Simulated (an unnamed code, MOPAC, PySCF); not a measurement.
Reaction (SMILES): C=C/C=C\C + 6 [H][H] (H2) → 5 C (CH4)

Wanted: energy of full hydrogenation (enthalpy at 298 K), in kcal/mol. Set-up: six Cartesian d functions in 6-31G* and its kin unless marked 5d; LANL2DZ all-electron up to Ne; non-relativistic; spin-orbit terms left out; no dispersion term unless named. First-principles rows: single points at B3LYP-D3(BJ) geometries (unnamed code), with unscaled harmonic terms from B3LYP/6-31G* (unnamed code) at its own minima. Semi-empirical rows: MOPAC heats of formation at their own minima for 298 K. The Hartree-Fock reference of C=C/C=C\C is unstable towards a lower, spin-broken solution.

Measured values: Active Thermochemical Tables 1.112 (ions: stationary electron), as tabulated in the package chemicals; CRC Handbook, as tabulated in the package chemicals; they hold spin-orbit and core effects, anharmonicity and other conformers. 

Value to compare with, the measured value: -108.5 kcal/mol.

| level | program | energy of full hydrogenation (enthalpy at 298 K) (kcal/mol) | error |
|---|---|---|---|
| AM1 | MOPAC | -33.7 | 74.8 |
| HF/LANL2DZ | unnamed code | -139.6 | -31.1 |
| PBE/3-21G | unnamed code | -119.6 | -11.1 |
| PBE/LANL2DZ | unnamed code | -125.2 | -16.7 |
| B3LYP/6-31G* | unnamed code | -116.6 | -8.1 |
| B3LYP/def2-SVP | unnamed code | -114.8 | -6.3 |
| M06-2X/6-31G* (5d) | PySCF | -116.4 | -7.9 |
| M06-2X/def2-TZVPD | PySCF | -106.2 | 2.3 |
| wB97M-V/def2-TZVPD | unnamed code | -111.4 | -2.9 |

Among the 7 habitual levels, AM1 lies farthest from the measured value (74.8 kcal/mol) and B3LYP/def2-SVP nearest (-6.3); 1 of 7 lie above it, and their mean absolute error is 22.3 kcal/mol, the median 11.1. One case shows no general order.

The levels are drawn from those run, B3LYP/6-31G* more often than the rest, none by its result; left out are runs that failed, that the program found above a lower state of the same kind, or whose <S^2> lies over 0.5 above the pure value.
